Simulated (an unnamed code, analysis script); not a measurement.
# EuAl2Ge2: anisotropy constants by hand

How hard a magnet is EuAl2Ge2 at this level? Work out the anisotropy constant and what follows from it.

Method: PBEsol with U = 6 eV on Eu f (ortho-atomic projectors), PAW set soft_1 (files made for PBE), in the unnamed code.

## 1. The starting structure

It takes space group P-3m1 (No. 164, trigonal). The conventional cell has a = 4.214 Å, b = 4.214 Å, c = 7.320 Å, α = 90.00°, β = 90.00°, γ = 120.00°. Eu has 6 Ge at 3.13 Å nearest. Al has 4 Ge at 2.53 to 2.71 Å nearest. Ge has 4 Al at 2.53 to 2.71 Å and 3 Eu at 3.13 Å nearest. Farther neighbours are not listed.

## 2. One of the runs

The input, input.yaml:

```yaml
crystal:
  lattice:
    - [4.214, 0.0, 0.0]
    - [-2.107, 3.6494310515, 0.0]
    - [0.0, 0.0, 7.32]
  atoms:
    - { symbol: Eu, position: [0.0, 0.0, 0.0], spin: 6.9, spin_axis: [0.0, 0.0, 1.0] }
    - { symbol: Al, position: [0.3333333333, 0.6666666667, 0.6383] }
    - { symbol: Al, position: [0.6666666667, 0.3333333333, 0.3617] }
    - { symbol: Ge, position: [0.3333333333, 0.6666666667, 0.2684] }
    - { symbol: Ge, position: [0.6666666667, 0.3333333333, 0.7316] }
kpoints:
  mp_grid: { grid: [11, 11, 6] }
hamiltonian:
  xc: pbesol
  hubbard:
    projectors: ortho-atomic
    sites: [{ species: Eu, l: f, u_eff: 6.0 }]
  pseudopotentials: { kind: paw_fr, paw: { folder: soft_1 }, xc_functional: pbe }
scf:
  occupations: { method: fermi_dirac, width: 0.05 }
  max_iter: 120
  convergence: { dr2_threshold: 1.0e-08 }
basis:
  ecutwfc: 420.0
magnetization:
  noncollinear: true
  spin_orbit: true
output:
  hubbard: { sites: [{ species: Eu, l: f }] }
```

Command:

```bash
$ dft run input.yaml --threads 2 --pin off --max-ram 5632MiB --backend cpu --events-out ev --progress --plain --runs-dir out
```

Numbers of over 12 decimals in the logs are rounded to 6 here.

Log:

```text
band count auto-derived: 66, from the close of a first SCF at 62 (N_el = 51.0; filled up to band 51; 62 by the electrons, moments and atoms)
Engine: dft, aarch64-unknown-linux-gnu
Pseudopotentials: kind: paw_fr
Pseudopotential: Eu, paw, valence charge 17, recommended cutoff 420 eV (normal), soft_1/Eu.paw
Pseudopotential: Al, paw, valence charge 3, recommended cutoff 420 eV (normal), soft_1/Al.paw
[...]
Tr n, λ and their labels are of the run-group-symmetrised matrices; stabiliser: 12 of 24 elements of G0×{1,Θ} (closed), max defect 1.9e-15 at τ = 8.0e-5
[key lines of the parts left out:]
SCF converged after 24 iterations (21 of them on 62 bands)
Magnetization: |M| = 6.9785 μB,  M = (+0.0000, -0.0000, +6.9785) μB
Free energy (F): -18232.036657 eV
Fermi energy:    8.791620 eV
```

It took 5.8 min on 2 threads of Arm Neoverse V2, shared host; peak memory 1.9 GiB; 12 min of CPU time.

## 3. The energies

The runs differ in the direction of the moments alone; energies count from the first direction, for a cell with a net spin moment of 6.98 μB.

| moments | E on 8×8×4 (meV) | E on 11×11×6 (meV) |
| --- | --- | --- |
| [001] | 0.0 | 0 |
| [100] | -0.2289 | -0.2106 |
| [120] | ? | ? |

Wanted: E on 11×11×6 for the direction «[120]».

## 4. The model

With one unique axis the lowest term is E = K₁ sin²θ, θ measured from the first direction, and it does not tell directions within the plane apart. So K₁ = -0.2106 meV a cell, and the second direction in the plane should cost the same, -0.211 meV.

## 5. In the units of magnets

The cell holds 112.6 Å³, and 1 meV/Å³ is 160.2 MJ/m³, so K₁ = -0.211/112.6 × 160.2 = -0.300 MJ/m³. One μB in 1 Å³ gives μ₀M = 11.654 T, so the spin moment makes μ₀M = 6.98/112.6 × 11.654 = 0.722 T.

## 6. What came out

| Quantity | Value |
| --- | --- |
| K₁ | -0.211 meV a cell |
| predicted | -0.211 meV |
| computed | -0.211 meV |
| K₁ a volume | -0.300 MJ/m³ |

**Reading.** The model predicts -0.211 meV, and the run gave -0.211 meV. Symmetry removes or nearly removes differences within the plane here, so the agreement tests the runs rather than the form. From the coarser mesh to the finer, E([100]) goes from -0.2289 to -0.2106 meV; over all meshes run it spans -0.23 to -0.21 meV. All of this holds for the ferromagnetic order; whether the real compound orders so is not tested. Energies are free energies at a smearing of 0.05 eV, and with partly filled levels differences shift, at times strongly, as the smearing goes to zero.

[Logs and program files are shortened in this print: banners, set-up blocks, solver, clock and traceback lines can be left out without a mark of their own.]

[Logs are printed without paths, hosts, clocks, repeated set-up lines and the standing remarks that a program may print on its own settings, such as how far it seeks lower states.]

[Hosts, paths, dates, database ids (printed as entryN), source tags and the programs' standing remarks are cut or masked in the printed files.]
